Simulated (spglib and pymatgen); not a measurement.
Space group Pnma (No. 62); a = 5.734 Å, b = 3.394 Å, c = 10.790 Å, α = β = γ = 90.00°

| atom | site | symmetry | x | y | z |
|---|---|---|---|---|---|
| Tb | 4c | .m. | 0.0858 | 0.2500 | 0.1374 |
| W | 4c | .m. | 0.0960 | 0.7500 | 0.3890 |
| C | 4c | .m. | 0.1598 | 0.2500 | 0.7528 |
| C | 4c | .m. | 0.2193 | 0.2500 | 0.4818 |

**Question.** List all atoms of the conventional cell.

**Answer.** 16 atoms, in fractional coordinates:

| atom | x | y | z |
|---|---|---|---|
| Tb | 0.0858 | 0.2500 | 0.1374 |
| Tb | 0.4142 | 0.7500 | 0.6374 |
| Tb | 0.5858 | 0.2500 | 0.3626 |
| Tb | 0.9142 | 0.7500 | 0.8626 |
| W | 0.0960 | 0.7500 | 0.3890 |
| W | 0.4040 | 0.2500 | 0.8890 |
| W | 0.5960 | 0.7500 | 0.1110 |
| W | 0.9040 | 0.2500 | 0.6110 |
| C | 0.1598 | 0.2500 | 0.7528 |
| C | 0.3402 | 0.7500 | 0.2528 |
| C | 0.6598 | 0.2500 | 0.7472 |
| C | 0.8402 | 0.7500 | 0.2472 |
| C | 0.2193 | 0.2500 | 0.4818 |
| C | 0.2807 | 0.7500 | 0.9818 |
| C | 0.7193 | 0.2500 | 0.0182 |
| C | 0.7807 | 0.7500 | 0.5182 |

Structure: Materials Project mp-1190096, relaxed with DFT. Analysis: spglib and pymatgen, 0.01 Å.
